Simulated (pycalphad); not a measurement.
An equivalent pycalphad script:

```python
from pycalphad import Database, equilibrium, calculate, variables as v
import numpy as np
db = Database('COST507.tdb')
comps = ['MG', 'AL', 'CU', 'VA']
phases = ['ALCU_DELTA', 'ALCU_EPSILON', 'ALCU_ETA', 'ALCU_PRIME', 'ALCU_THETA', 'ALCU_ZETA', 'ALMG_BETA', 'ALMG_EPS', 'ALMG_GAMMA', 'BCC_A2', 'CUMG2', 'FCC_A1', 'GAMMA_D83', 'GAMMA_H', 'HCP_A3', 'LAVES_C15', 'LAVES_C36', 'LIQUID', 'QPHASE', 'SPHASE', 'TAU', 'VPHASE']
eq = equilibrium(db, comps, phases, {v.X('AL'): 0.0168, v.X('CU'): 0.0526, v.T: np.arange(1050, 349, -25), v.P: 101325, v.N: 1}, output=['HM', 'SM'])
```

Computed with pycalphad from the COST 507 light-alloy database (1999), at 1 atm. These are 1990s assessments: newer ones move some temperatures and phases. Amounts are mole fractions of atoms. Diffusion is slow at the low end, where real alloys seldom reach equilibrium.

Results at three of the temperatures:

```
T = 775.00 K, P = 101325 Pa, N = 1 mol of atoms
G = -34332 J/mol, H = 13090 J/mol, S = 61.19 J/(mol K)  (SER reference)
chemical potentials (J/mol): Mg -32297, Al -61431, Cu -61685
phase             fraction      x(Mg)      x(Al)      x(Cu)
HCP_A3              0.7570     0.9978     0.0018   0.000415
LIQUID              0.1889     0.8313     0.0210     0.1477
LAVES_C15           0.0540     0.3369     0.2121     0.4510
```

```
T = 375.00 K, P = 101325 Pa, N = 1 mol of atoms
G = -14414 J/mol, H = 96 J/mol, S = 38.69 J/(mol K)  (SER reference)
chemical potentials (J/mol): Mg -12482, Al -39497, Cu -40578
phase             fraction      x(Mg)      x(Al)      x(Cu)
HCP_A3              0.8689     1.0000   6.05e-06    1.1e-07
LAVES_C15           0.0771     0.3333     0.2179     0.4488
CUMG2               0.0540     0.6667       none     0.3333
```

```
T = 350.00 K, P = 101325 Pa, N = 1 mol of atoms
G = -13469 J/mol, H = -545 J/mol, S = 36.92 J/(mol K)  (SER reference)
chemical potentials (J/mol): Mg -11542, Al -38135, Cu -39675
phase             fraction      x(Mg)      x(Al)      x(Cu)
HCP_A3              0.8683     1.0000   3.03e-06   3.35e-08
LAVES_C15           0.0765     0.3333     0.2196     0.4470
CUMG2               0.0552     0.6667       none     0.3333
```

Changes of the phase set, refined by bisection:

```tsv
T (K)	phases above	phases below
870.3	liquid	hcp + liquid
790.5	hcp + liquid	hcp + LAVES_C15 + liquid
754.3	hcp + LAVES_C15 + liquid	CUMG2 + hcp + LAVES_C15
```

Database names, with the compositions (at.%) that they take in these runs: LAVES_C15: Cu 45-47 Mg 33 Al 19-22; CUMG2: Mg 67 Cu 33. HCP_A3 is hcp. An entry "none" or "no" means that the model of the phase leaves that element out.
